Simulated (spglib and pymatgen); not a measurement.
# Ba₃Zr₂S₇ in Cccm

Space group Cccm (No. 66); a = 7.150 Å, b = 25.827 Å, c = 7.122 Å, α = 90.00°, β = 90.00°, γ = 90.00°

| atom | site | symmetry | x | y | z |
|---|---|---|---|---|---|
| Ba | 8l | ..m | 0.2371 | 0.0693 | 0.5000 |
| Ba | 4f | ..2/m | 0.2500 | 0.2500 | 0.5000 |
| Zr | 8l | ..m | 0.2501 | 0.1496 | 0.0000 |
| S | 8h | .2. | 0.0000 | 0.3486 | 0.2500 |
| S | 4e | ..2/m | 0.2500 | 0.2500 | 0.0000 |
| S | 8h | .2. | 0.0000 | 0.1558 | 0.2500 |
| S | 8l | ..m | 0.2337 | 0.0517 | 0.0000 |

Q: Generate every atomic position in the conventional cell.

A: 48 atoms, in fractional coordinates:

```tsv
atom	x	y	z
Ba	0.2371	0.0693	0.5000
Ba	0.2371	0.9307	0.0000
Ba	0.2629	0.4307	0.5000
Ba	0.2629	0.5693	0.0000
Ba	0.7371	0.4307	0.0000
Ba	0.7371	0.5693	0.5000
Ba	0.7629	0.0693	0.0000
Ba	0.7629	0.9307	0.5000
Ba	0.2500	0.2500	0.5000
Ba	0.2500	0.7500	0.0000
Ba	0.7500	0.2500	0.0000
Ba	0.7500	0.7500	0.5000
Zr	0.2499	0.3504	0.0000
Zr	0.2499	0.6496	0.5000
Zr	0.2501	0.1496	0.0000
Zr	0.2501	0.8504	0.5000
Zr	0.7499	0.1496	0.5000
Zr	0.7499	0.8504	0.0000
Zr	0.7501	0.3504	0.5000
Zr	0.7501	0.6496	0.0000
S	0.0000	0.3486	0.2500
S	0.0000	0.3486	0.7500
S	0.0000	0.6514	0.2500
S	0.0000	0.6514	0.7500
S	0.5000	0.1514	0.2500
S	0.5000	0.1514	0.7500
S	0.5000	0.8486	0.2500
S	0.5000	0.8486	0.7500
S	0.2500	0.2500	0.0000
S	0.2500	0.7500	0.5000
S	0.7500	0.2500	0.5000
S	0.7500	0.7500	0.0000
S	0.0000	0.1558	0.2500
S	0.0000	0.1558	0.7500
S	0.0000	0.8442	0.2500
S	0.0000	0.8442	0.7500
S	0.5000	0.3442	0.2500
S	0.5000	0.3442	0.7500
S	0.5000	0.6558	0.2500
S	0.5000	0.6558	0.7500
S	0.2337	0.0517	0.0000
S	0.2337	0.9483	0.5000
S	0.2663	0.4483	0.0000
S	0.2663	0.5517	0.5000
S	0.7337	0.4483	0.5000
S	0.7337	0.5517	0.0000
S	0.7663	0.0517	0.5000
S	0.7663	0.9483	0.0000
```

Structure: Materials Project mp-554172, relaxed with DFT. (spglib and pymatgen; tolerance 0.01 Å.)
